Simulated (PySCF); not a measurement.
Constitutional and geometric isomers with formula C2H2O2. Isolated molecules, 0 K electronic values unless said otherwise. One relaxed conformer stands for each flexible species; it need not be the lowest. Strings in code marks are SMILES.

The vertical ionisation energy (Delta-SCF) from two functionals at the same geometries (r2SCAN-D4/def2-TZVP), both in PySCF: PBE-D3(BJ)/def2-TZVP and r2SCAN-D4/def2-TZVP. Delta-SCF ions had no search for a lower state. 

| species | PBE-D3(BJ)/def2-TZVP (eV) | r2SCAN-D4/def2-TZVP (eV) |
|---|---|---|
| `O=C1CO1` | 10.76 | 10.81 |
| `O=C=CO` | 9.15 | 9.13 |
| `O=CC=O` (O–C–C–O torsion 180°) | 9.92 | 10.07 |

Over these rows, drawn at random from the members with no instability flagged (it was tested for open shells, ions and some series alone), PBE minus r2SCAN-D4: mean -0.06 eV, from -0.15 eV to +0.02 eV.
